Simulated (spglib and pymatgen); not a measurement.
## ZnCrFeO4 in Imma

Space group Imma (No. 74); a = 6.0128 Å, b = 6.0384 Å, c = 8.5055 Å, α = β = γ = 90.00°

| atom | site | symmetry | x | y | z |
|---|---|---|---|---|---|
| Zn | 4e | mm2 | 0.0000 | 0.7500 | 0.1274 |
| Cr | 4b | 2/m.. | 0.0000 | 0.0000 | 0.5000 |
| Fe | 4c | .2/m. | 0.2500 | 0.2500 | 0.2500 |
| O | 8i | .m. | 0.2731 | 0.2500 | 0.0100 |
| O | 8h | m.. | 0.0000 | 0.0213 | 0.2621 |

In the conventional cell, repeated periodically, the Cr atom at (0.0000, 0.0000, 0.5000) of the first cell is replaced by Sc; no atom relaxes.

Give the symmetry of the changed crystal and its independent sites.

Monoclinic, point group 2/m (order 4, from 8), Pearson symbol mP28. Geometry alone; nothing is said of energy. Sites in one of the equivalent settings:

Space group P2/m (No. 10); a = 6.0384 Å, b = 6.0128 Å, c = 8.5055 Å, α = 90.00°, β = 90.00°, γ = 90.00°

| atom | site | symmetry | x | y | z |
|---|---|---|---|---|---|
| Zn | 2n | m | 0.2500 | 0.5000 | 0.6274 |
| Sc | 1c | 2/m | 0.0000 | 0.0000 | 0.5000 |
| Cr | 1b | 2/m | 0.0000 | 0.5000 | 0.0000 |
| Fe | 4o | 1 | 0.2500 | 0.2500 | 0.2500 |
| O | 4o | 1 | 0.2500 | 0.2269 | 0.4900 |
| O | 2n | m | 0.0213 | 0.5000 | 0.2379 |
| O | 2m | m | 0.0213 | 0.0000 | 0.2621 |
| Zn | 2m | m | 0.7500 | 0.0000 | 0.1274 |
| Cr | 1e | 2/m | 0.5000 | 0.5000 | 0.0000 |
| Cr | 1g | 2/m | 0.5000 | 0.0000 | 0.5000 |
| O | 4o | 1 | 0.2500 | 0.2731 | 0.0100 |
| O | 2m | m | 0.4787 | 0.0000 | 0.2621 |
| O | 2n | m | 0.4787 | 0.5000 | 0.2379 |

Coordinates from mp-1215793 of the Materials Project (computed, not measured). Worked out with spglib and pymatgen to 0.01 Å.
